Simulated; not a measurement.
# 1T-GeClI monolayer in a perpendicular field

Wanted: the out-of-plane response of the 1T-GeClI monolayer. A positive field points along +c.

Main program and level: unnamed code; plane-wave DFT, PBE-D3(BJ), built-in PAW (set soft_1); PAW set soft_1.

**1. The structure**

The cell holds 3 atoms: 1 I, 1 Ge and 1 Cl. Its edges and angles: a = 3.684 Å, b = 3.684 Å, c = 35.601 Å, α = 90.0°, β = 90.0°, γ = 120.0°. Vacuum lies along c.

**2. Relaxing the slab**

The starting cell is a guess, so the in-plane lattice and the atoms are relaxed first, with the slab cut off from its images along the normal.

File input.yaml:

```yaml
crystal:
  lattice:
    - [3.68427, 0.0, 0.0]
    - [-1.842135, 3.1906714144, 0.0]
    - [0.0, 0.0, 35.6008001359]
  atoms:
    - { symbol: I, position: [0.6666666667, 0.3333333333, 0.4676861176] }
    - { symbol: Ge, position: [0.0, 0.0, 0.5071900877] }
    - { symbol: Cl, position: [0.3333333333, 0.6666666667, 0.5323138824] }
  periodic: [true, true, false]
kpoints:
  mp_grid: { grid: [12, 12, 1] }
hamiltonian:
  xc: pbe
  dispersion: d3bj
  pseudopotentials: { kind: paw, paw: { folder: soft_1 } }
scf:
  occupations: { method: fermi_dirac, width: 0.05 }
  convergence: { dr2_threshold: 1.0e-09 }
relax:
  f_tol: 0.004
  max_steps: 90
  cell: {}
output:
  write_potential: true
  write_density: true
  volumetric_format: npy
```

Run with:

```console
$ dft run input.yaml --threads 2 --pin off --max-ram 3072MiB --backend cpu --events-out ev --progress --plain --runs-dir out
```

Numbers of over 12 decimals in the logs are rounded to 6 here.

What it wrote:

```text
Warning: relax.cell: scf.convergence.dr2_threshold = 1e-9 eV is looser than the 1.98268869517e-10 eV advised for a relaxation that steers and ends on the stress (1e-10 eV for each atom of the cell: 3, times the square of relax.cell.stress_2d_tol = 0.05 N/m over 12.3 Å (the atoms' height at the walk's start and 5 Å past either face), 4.065e-2 GPa, over a crystal's default 0.05). What an SCF threshold leaves in a stress goes as its square root, and in the free energy as the threshold itself, and one threshold admits the most on a small cell: [figures from the program's tests cut] Set scf.convergence.dr2_threshold to 1.98268869517e-10 eV or tighter. [rest of the remark cut]
Engine: dft, aarch64-unknown-linux-gnu
Pseudopotentials: kind: paw
Pseudopotential: I, paw, valence charge 17, recommended cutoff 420 eV (normal), soft_1/I.paw
Pseudopotential: Ge, paw, valence charge 14, recommended cutoff 420 eV (normal), soft_1/Ge.paw
Pseudopotential: Cl, paw, valence charge 7, recommended cutoff 420 eV (normal), soft_1/Cl.paw
Functional definition: PBE
  parameter kappa = 0.804
  parameter beta = 0.066725
  exchange = pbe_x(kappa = kappa, mu = beta*pi^2/3)
  correlation = pbe_c(beta = beta)
Crystal: 3 atoms, lattice volume = 418.498 Å³
Basis set: ecut = 420 eV, 8207 PW (Γ), exchange–correlation on 50×50×480 points (8 copies of the dense FFT grid, shifted against one another)
Bands: 23, of which v1, the nominal top of the filled ones, is band 19 counted from 1 (18 counted from 0)
Symmetry: 6 space group operations
Space group: P3m1 (ITA 156), of the structure as read, at distance tolerance 7.5e-5 Å
k-points: 19 of 144 (time reversal used)
Non-local potential: I, projectors of the file, l = 0: 2, l = 1: 2, l = 2: 2, l = 3: 1
Non-local potential: Ge, projectors of the file, l = 0: 2, l = 1: 2, l = 2: 3, l = 3: 1
Non-local potential: Cl, projectors of the file, l = 0: 2, l = 1: 2, l = 2: 1
PAW form: soft (Blöchl's): semilocal exchange-correlation on the pseudo side does not see the compensation charge
PAW one-centre angular grid: I, 590 points (default); XC on 64 Gauss nodes
PAW one-centre angular grid: Ge, 590 points (default); XC on 64 Gauss nodes
PAW one-centre angular grid: Cl, 110 points (default); XC on 64 Gauss nodes
Initial density: superposition of atomic densities (neutral atoms: chi_scale 0, normalization atom)
Initial wavefunctions: pseudopotential atomic-orbital guess
Functional: x = pbe(κ = 0.804, μ = 0.219515), c = pbe(β = 0.066725)
iter 1 solved again at ethr=1.70e-3 eV; its pass at ethr=3.10e-3 eV (dr2=6.45e-1 eV) is discarded
SCF iter   1: F=—  HF=-12886.533847 eV  |F-HF|=—  |Δ(HF+E_count)|=         —  Δρ=9.23e-3  dr2=6.48e-1  ethr=1.70e-3  ⟨swp⟩=1.5  Hψ=4751  notcnv=0
preconditioner: auto → Resta (q_TF=auto, 1.829 Å⁻¹)  ε∞=1.5  [insulator: Δε(μ)=1.091 eV  Ē_g=10.385 eV  σ=0.050 eV  W_gap=1.00  n_scr=20 (ndim 8)  ℏωp=7.3 eV  f_vac=0.820  D(μ)=0.00/eV (n_scr^D=0)  ε∞_Penn≈1.5  vacuum switching on, ρ_ref=7.8e-3 e/Å³]
SCF iter   2: F=—  HF=-12886.538196 eV  |F-HF|=—  |Δ(HF+E_count)|=   4.35e-3  Δρ=5.63e-3  dr2=1.13e0  ethr=1.70e-3  ⟨swp⟩=6.1  Hψ=1346  notcnv=0
SCF iter   3: F=—  HF=-12886.430851 eV  |F-HF|=—  |Δ(HF+E_count)|=   1.07e-1  Δρ=3.62e-3  dr2=1.79e-1  ethr=1.70e-3  ⟨swp⟩=5.5  Hψ=1153  notcnv=0
SCF iter   4: F=—  HF=-12886.414915 eV  |F-HF|=—  |Δ(HF+E_count)|=   1.59e-2  Δρ=1.62e-3  dr2=1.84e-2  ethr=4.72e-4  ⟨swp⟩=3.7  Hψ=745  notcnv=0
SCF iter   5: F=—  HF=-12886.415986 eV  |F-HF|=—  |Δ(HF+E_count)|=   1.07e-3  Δρ=2.83e-4  dr2=3.76e-4  ethr=4.85e-5  ⟨swp⟩=3.7  Hψ=876  notcnv=0
SCF iter   6: F=—  HF=-12886.416080 eV  |F-HF|=—  |Δ(HF+E_count)|=   9.41e-5  Δρ=1.03e-4  dr2=2.91e-5  ethr=9.90e-7  ⟨swp⟩=3.6  Hψ=948  notcnv=0
SCF iter   7: F=—  HF=-12886.416084 eV  |F-HF|=—  |Δ(HF+E_count)|=   3.77e-6  Δρ=2.78e-5  dr2=3.41e-6  ethr=7.65e-8  ⟨swp⟩=3.7  Hψ=1007  notcnv=0
SCF iter   8: F=—  HF=-12886.416108 eV  |F-HF|=—  |Δ(HF+E_count)|=   2.38e-5  Δρ=8.30e-6  dr2=6.53e-7  ethr=8.99e-9  ⟨swp⟩=4.1  Hψ=1035  notcnv=0
SCF iter   9: F=—  HF=-12886.416108 eV  |F-HF|=—  |Δ(HF+E_count)|=   1.34e-7  Δρ=2.73e-6  dr2=5.50e-8  ethr=1.72e-9  ⟨swp⟩=3.7  Hψ=870  notcnv=0
SCF iter  10: F=—  HF=-12886.416108 eV  |F-HF|=—  |Δ(HF+E_count)|=   1.07e-8  Δρ=9.08e-7  dr2=5.39e-9  ethr=1.45e-10  ⟨swp⟩=3.8  Hψ=872  notcnv=0
SCF iter  11: F=—  HF=-12886.416108 eV  |F-HF|=—  |Δ(HF+E_count)|=  1.24e-10  Δρ=2.91e-7  dr2=1.39e-9  ethr=2.63e-12  ⟨swp⟩=13.4  Hψ=3614  notcnv=0
SCF iter  12: F=-12886.416108 eV  HF=-12886.416108 eV  |F-HF|=6.73e-11  |Δ(HF+E_count)|=  5.84e-10  Δρ=1.14e-7  dr2=1.27e-10  ethr=2.63e-12  ⟨swp⟩=10.3  Hψ=2686  notcnv=0
SCF 1 converged in 12 iterations: F = -12886.416108 eV  dr2 = 1.27e-10
  greatest PAW one-centre occupation: 0.999 electrons in one spin orbital (limit 2), on the I atom at site 0 (counted from 0), in its partial waves of l = 2
relax step   1: F+E_penalty+E_count = -12886.41610757 eV  Δ(F+E_penalty+E_count) = +0.000e0 eV  max|allowed force component| = 5.955e0 eV/Å  Δτ_max = 0.0000 Å  P = +21.657 N/m  Ω = 418.498 Å³  fix = [c, alpha, beta]  reactions: c +0.000 N/m  (12 SCF iters, accepted)
Crystal: 3 atoms, lattice volume = 426.151 Å³
Basis set: ecut = 420 eV, 8363 PW (Γ), exchange–correlation on 50×50×480 points (8 copies of the dense FFT grid, shifted against one another)
Initial density: handed on by an earlier stage of this run
Initial wavefunctions: those handed on with the density
iter 1 solved again at ethr=2.97e-4 eV; its pass at ethr=3.10e-3 eV (dr2=1.13e-1 eV) is discarded
SCF iter   1: F=—  HF=-12888.135721 eV  |F-HF|=—  |Δ(HF+E_count)|=         —  Δρ=3.24e-3  dr2=1.19e-1  ethr=2.97e-4  ⟨swp⟩=2.4  Hψ=3643  notcnv=0
preconditioner: auto → Resta (q_TF=auto, 1.824 Å⁻¹)  ε∞=1.5  [insulator: Δε(μ)=2.147 eV  Ē_g=10.978 eV  σ=0.050 eV  W_gap=1.00  n_scr=20 (ndim 8)  ℏωp=7.6 eV  f_vac=0.814  D(μ)=0.00/eV (n_scr^D=0)  ε∞_Penn≈1.5  vacuum switching on, ρ_ref=8.7e-3 e/Å³]
SCF iter   2: F=—  HF=-12888.159930 eV  |F-HF|=—  |Δ(HF+E_count)|=   2.42e-2  Δρ=2.86e-3  dr2=3.73e-1  ethr=2.97e-4  ⟨swp⟩=6.5  Hψ=1348  notcnv=0  recentre
SCF iter   3: F=—  HF=-12888.121583 eV  |F-HF|=—  |Δ(HF+E_count)|=   3.83e-2  Δρ=1.89e-3  dr2=2.40e-2  ethr=2.97e-4  ⟨swp⟩=5.3  Hψ=977  notcnv=0  defer=1
SCF iter   4: F=—  HF=-12888.119706 eV  |F-HF|=—  |Δ(HF+E_count)|=   1.88e-3  Δρ=5.16e-4  dr2=6.33e-4  ethr=6.33e-5  ⟨swp⟩=3.1  Hψ=665  notcnv=0
SCF iter   5: F=—  HF=-12888.119993 eV  |F-HF|=—  |Δ(HF+E_count)|=   2.86e-4  Δρ=2.12e-4  dr2=1.34e-4  ethr=1.67e-6  ⟨swp⟩=3.3  Hψ=933  notcnv=0
[...]
relax step   5: F+E_penalty+E_count = -12889.64088514 eV  Δ(F+E_penalty+E_count) = +1.076e-2 eV  max|allowed force component| = 7.490e-1 eV/Å  Δτ_max = 0.0958 Å  P = +0.872 N/m  Ω = 490.616 Å³  energy of the carried Pulay correction = -2.787e-3 eV  fix = [c, alpha, beta]  (10 SCF iters, rejected (line search))
relax step   6: F+E_penalty+E_count = -12889.67251612 eV  Δ(F+E_penalty+E_count) = -2.087e-2 eV  max|allowed force component| = 6.174e-2 eV/Å  Δτ_max = 0.0467 Å  P = +0.634 N/m  Ω = 489.888 Å³  energy of the carried Pulay correction = -2.761e-3 eV  fix = [c, alpha, beta]  reactions: c +0.000 N/m  (10 SCF iters, accepted)
relax step   7: F+E_penalty+E_count = -12889.68295465 eV  Δ(F+E_penalty+E_count) = -1.044e-2 eV  max|allowed force component| = 8.007e-2 eV/Å  Δτ_max = 0.0389 Å  P = +0.231 N/m  Ω = 503.319 Å³  energy of the carried Pulay correction = -3.233e-3 eV  fix = [c, alpha, beta]  reactions: c +0.000 N/m  (8 SCF iters, accepted)
relax step   8: F+E_penalty+E_count = -12889.68415082 eV  Δ(F+E_penalty+E_count) = -1.196e-3 eV  max|allowed force component| = 2.677e-2 eV/Å  Δτ_max = 0.0108 Å  P = +0.037 N/m  Ω = 508.314 Å³  energy of the carried Pulay correction = -3.405e-3 eV  fix = [c, alpha, beta]  reactions: c +0.000 N/m  (9 SCF iters, accepted)
relax step   9: F+E_penalty+E_count = -12889.68419960 eV  Δ(F+E_penalty+E_count) = -4.878e-5 eV  max|allowed force component| = 5.191e-3 eV/Å  Δτ_max = 0.0027 Å  P = -0.002 N/m  Ω = 508.899 Å³  energy of the carried Pulay correction = -3.425e-3 eV  fix = [c, alpha, beta]  reactions: c -0.000 N/m  (7 SCF iters, accepted)
relax step  10: F+E_penalty+E_count = -12889.68420137 eV  Δ(F+E_penalty+E_count) = -1.776e-6 eV  max|allowed force component| = 3.191e-4 eV/Å  Δτ_max = 0.0005 Å  P = +0.000 N/m  Ω = 508.904 Å³  energy of the carried Pulay correction = -3.425e-3 eV  fix = [c, alpha, beta]  reactions: c +0.000 N/m  (6 SCF iters, accepted)
Basis set: ecut = 420 eV, 9923 PW (Γ), exchange–correlation on 60×60×480 points (8 copies of the dense FFT grid, shifted against one another)
Initial wavefunctions: pseudopotential atomic-orbital guess (no wavefunctions were taken with the density)
iter 1 solved again at ethr=5.28e-6 eV; its pass at ethr=3.10e-3 eV (dr2=2.01e-3 eV) is discarded
SCF iter   1: F=—  HF=-12889.663268 eV  |F-HF|=—  |Δ(HF+E_count)|=         —  Δρ=4.52e-4  dr2=3.55e-5  ethr=5.28e-6  ⟨swp⟩=4.2  Hψ=4542  notcnv=0
eigensolver tolerance schedule: the retry pair's looser diagonalisation over-reported the residual by 55.55 of it (diagonalisation noise at 0.10 of the residual, at the tolerance the schedule requests for it); recorded, not acted on — ethr = c·dr2/N_el stays at c = 1.0e-1
preconditioner: auto → Resta (q_TF=auto, 1.770 Å⁻¹)  ε∞=1.6  [insulator: Δε(μ)=2.630 eV  Ē_g=9.409 eV  σ=0.050 eV  W_gap=1.00  n_scr=20 (ndim 8)  ℏωp=7.0 eV  f_vac=0.803  D(μ)=0.00/eV (n_scr^D=0)  ε∞_Penn≈1.6  vacuum switching on, ρ_ref=6.4e-3 e/Å³]
SCF iter   2: F=—  HF=-12889.679805 eV  |F-HF|=—  |Δ(HF+E_count)|=   1.65e-2  Δρ=2.26e-4  dr2=1.02e-5  ethr=9.33e-8  ⟨swp⟩=4.0  Hψ=1063  notcnv=0
SCF iter   3: F=—  HF=-12889.686640 eV  |F-HF|=—  |Δ(HF+E_count)|=   6.84e-3  Δρ=6.87e-5  dr2=3.03e-5  ethr=2.69e-8  ⟨swp⟩=3.2  Hψ=724  notcnv=0  recentre
SCF iter   4: F=—  HF=-12889.687288 eV  |F-HF|=—  |Δ(HF+E_count)|=   6.47e-4  Δρ=3.08e-5  dr2=2.76e-6  ethr=2.69e-8  ⟨swp⟩=2.1  Hψ=526  notcnv=0
SCF iter   5: F=—  HF=-12889.687550 eV  |F-HF|=—  |Δ(HF+E_count)|=   2.62e-4  Δρ=5.19e-6  dr2=1.38e-7  ethr=7.26e-9  ⟨swp⟩=2.4  Hψ=579  notcnv=0
SCF iter   6: F=—  HF=-12889.687562 eV  |F-HF|=—  |Δ(HF+E_count)|=   1.14e-5  Δρ=1.27e-6  dr2=1.00e-8  ethr=3.62e-10  ⟨swp⟩=2.8  Hψ=630  notcnv=0
SCF iter   7: F=—  HF=-12889.687562 eV  |F-HF|=—  |Δ(HF+E_count)|=   9.70e-8  Δρ=4.95e-7  dr2=2.32e-9  ethr=2.63e-11  ⟨swp⟩=3.5  Hψ=994  notcnv=0
SCF iter   8: F=-12889.687562 eV  HF=-12889.687562 eV  |F-HF|=1.39e-9  |Δ(HF+E_count)|=   9.17e-8  Δρ=1.45e-7  dr2=2.19e-10  ethr=2.63e-12  ⟨swp⟩=16.7  Hψ=3421  notcnv=0
SCF 11 converged in 8 iterations: F = -12889.687562 eV  dr2 = 2.19e-10
relax step  11: F+E_penalty+E_count = -12889.68756177 eV  Δ(F+E_penalty+E_count) = -3.360e-3 eV  max|allowed force component| = 1.431e-3 eV/Å  Δτ_max = 0.0000 Å  P = +0.039 N/m  Ω = 508.904 Å³  fix = [c, alpha, beta]  reactions: c +0.000 N/m  stress off target by 3.91e-2 N/m on what of the cell is left free  SCF on the basis re-selected at this cell (its energy is not comparable with the rows above)  (8 SCF iters)
basis re-selected at this cell: Δ(F+E_penalty+E_count) = -3.360e-3 eV, ΔP = +0.039 N/m vs the last step (what re-selecting the basis moved, of the pressure what is left beyond the Pulay correction that the steps carried, after the strain that the cell walked since its last selection, with what the two solves' SCF thresholds leave and, on support functions, any second-order correction that the steps lacked; it is no measure of the basis error at this ecutwfc). The dense FFT grid was sized anew with the basis: this SCF ran on 30×30×240 points, the steps before it on 25×25×240, so part of this shift can come from that change (see relax.cell in the input reference). [rest of the remark cut]
WARN: The output density's exchange-correlation potential varies sharply where the density is thin. Do not read a vacuum level from v_tot or v_xc, or from such a field of the output density. On a cell that repeats whose density bears no net charge and no dipole along the vacuum's axis use v_es (v_loc + v_h of the components); under efield.dipole_correction with no amplitude use v_es + v_field, which holds any externa [...]
SCF converged after 8 iterations
Free energy (F): -12889.687562 eV
Harris-Foulkes:  -12889.687562 eV  (|F-HF|=1.39e-9)
Internal energy: -12889.687562 eV  (E = F + TS)
E sigma→0 (E₀):  -12889.687562 eV
Fermi energy:    -5.060596 eV
--- Per-component energies (eV) ---
  E_band       = -1010.965180
  E_kinetic    = 400.938854
  E_local      = -71885.326333  (includes V_loc(G=0)·N_el)
  E_nonlocal   = 355.914563
  E_hartree    = 35506.758251
  E_xc         = -287.170558
  E_vxc        = -292.154740  (∫ρ·V_xc dr)
  E_paw        = -7445.439725  (= ΣΔE_a)
  E_vpaw       = -603.853685  (= ΣTr[D̂ρ^β])
  E_aug_tail   = -0.002360  (compensation charges beyond the density's cutoff)
  E_ewald      = 30465.195439
  E_disp       = -0.555692  (pairwise vdW)
  E_smearing   = -0.000000  (= −TS)
  E_closure    = 0.000000  (closes the sum)
  Σ components = -12889.687562   (vs F -12889.687562, Δ=0.00e0)
--- Forces (eV/Å), atoms counted from 1 ---
  atom   1  I      0.00000000     0.00000000     0.00074185
  atom   2  Ge     0.00000000     0.00000000     0.00068904
  atom   3  Cl     0.00000000    -0.00000000    -0.00143051
  max |Σ_I F_I| component: 3.85e-7 eV/Å
--- 2D stress c σ (N/m, compression-positive) ---
        0.039136       0.000000       0.000000
        0.000000       0.039136       0.000000
        0.000000       0.000000       0.000000
  P = ½ c Tr σ = 0.0391 N/m
--- Band table (eV; the first three rows and the last of 19) ---
  k-point 0: bands = [... 15 lower, -8.0908, -7.0262, -6.7629, -6.7629, -3.8228, -2.9685, -2.9685, -0.8272]
  k-point 1: bands = [... 15 lower, -8.0737, -7.3026, -6.8145, -6.6621, -3.6019, -2.9730, -2.8831, -0.7289]
  k-point 2: bands = [... 15 lower, -8.1184, -7.8340, -6.9454, -6.5072, -3.5018, -2.6748, -2.5938, -0.4883]
  k-point 18: bands = [... 15 lower, -9.4733, -8.0734, -7.7437, -6.5843, -2.6293, -1.9653, -1.9200, 1.6570]
--- Relaxed structure (10 steps of the walk, 9 accepted, 1 SCFs on fresh bases) ---
  F+E_penalty+E_count = -12889.68756177 eV   max|allowed force component| = 1.431e-3 eV/Å   (the final SCF, on the basis selected at the relaxed cell)
  cell:  # Å, volume = 508.9039 Å³
    - [4.062774, 0.0, 0]
    - [-2.031387, 3.518466, 0]
    - [0, 0, 35.6008001359]
  atoms:
    - { symbol: I, position: [0.666667, 0.333333, 0.454995] }
    - { symbol: Ge, position: [0, 0, 0.506975] }
    - { symbol: Cl, position: [0.333333, 0.666667, 0.545220] }
```

Elapsed: 1.8 min, on 2 threads of Arm Neoverse V1, shared host; peak memory 0.73 GiB; 3.6 min of CPU time.

The steps of the relaxation:

```csv
step,energy less that of the first step (eV),largest force component (eV/Å),volume (Å³)
1,0.0000,5.9554,418.50
2,-1.7039,3.2707,426.15
3,-2.9589,1.2949,459.03
4,-3.2355,0.2309,480.23
5,-3.2248,0.7490,490.62
6,-3.2564,0.0617,489.89
7,-3.2668,0.0801,503.32
8,-3.2680,0.0268,508.31
9,-3.2681,0.0052,508.90
10,-3.2681,0.0003,508.90
11*,-3.2715,0.0014,508.90
```

Relaxation steps marked * repeat the geometry before them on a plane-wave basis chosen anew for their cell, so energy and pressure can jump there. Relaxation step 5 was tried and not accepted.

Forces are held to the 6 operations that the run works with; a distortion that breaks them can't arise in this run.

```csv
cell as run,before,after,change
a (Å),3.684,4.063,+10.3 %
b (Å),3.684,4.063,+10.3 %
```

The atoms that moved most (Å, along periodic axes as changes of fractional coordinates times the final cell, across vacuum about the mean position):

```csv
atom,dx,dy,dz,length
Cl3,0.000,0.000,0.459,0.459
I1,0.000,0.000,-0.452,0.452
Ge2,0.000,0.000,-0.008,0.008
```

Final coordinates:

```cif
data_structure
_symmetry_space_group_name_H-M 'P 1'
_symmetry_Int_Tables_number 1
_cell_length_a 4.0628
_cell_length_b 4.0628
_cell_length_c 35.6008
_cell_angle_alpha 90.000
_cell_angle_beta 90.000
_cell_angle_gamma 120.000
_cell_volume 508.90
loop_
_atom_site_label
_atom_site_type_symbol
_atom_site_fract_x
_atom_site_fract_y
_atom_site_fract_z
_atom_site_occupancy
I1 I 0.66667 0.33333 0.45500 1
Ge2 Ge 0.00000 0.00000 0.50698 1
Cl3 Cl 0.33333 0.66667 0.54522 1
```

This step gave:

| Quantity | Value |
| --- | --- |
| gap on the k-mesh | 2.631 eV |

The lattice constant a goes from 3.684 to 4.063 Å.

[end of part 1 of 2]

[Logs are printed without paths, hosts, clocks, repeated set-up lines and the standing remarks that a program may print on its own settings, such as how far it seeks lower states.]

[Hosts, paths, dates, database ids (printed as entryN), source tags and the programs' standing remarks are cut or masked in the printed files.]

[Maps of the electrostatic potential energy from the program leave out the sawtooth potential of an applied field or a dipole correction, so their vacuum need not be flat; planar profiles and work functions include it.]
